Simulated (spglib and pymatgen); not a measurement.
**SrMoO3: a form to analyse**

```cif
data_MoO3Sr
_chemical_formula_sum 'Sr1 Mo1 O3'
_space_group_name_H-M_alt 'Pm-3m'
_space_group_IT_number 221
_space_group_name_Hall '-P 4 2 3'
_cell_length_a 4.08058
_cell_length_b 4.08058
_cell_length_c 4.08058
_cell_angle_alpha 90.000
_cell_angle_beta 90.000
_cell_angle_gamma 90.000
loop_
_atom_site_label
_atom_site_type_symbol
_atom_site_symmetry_multiplicity
_atom_site_Wyckoff_symbol
_atom_site_fract_x
_atom_site_fract_y
_atom_site_fract_z
_atom_site_occupancy
Sr1 Sr 1 b 0.50000 0.50000 0.50000 1
Mo1 Mo 1 a 0.00000 0.00000 0.00000 1
O1 O 3 d 0.00000 0.00000 0.50000 1
```

Question: Treat the ions as point charges Sr +2, Mo +4, O -2: what are the Madelung potentials and the lattice sum per formula unit?

Answer: Ewald energy -174.71 eV per SrMoO3 (-16857 kJ/mol). Potentials: Sr (1b) -19.01 V, Mo (1a) -43.68 V, O (3d) 22.78 V (zero of potential: the cell average). This is the point-charge term alone, without repulsion, polarisation or covalency.

Structure: Materials Project mp-18747, relaxed with DFT. (spglib and pymatgen; tolerance 0.01 Å.)
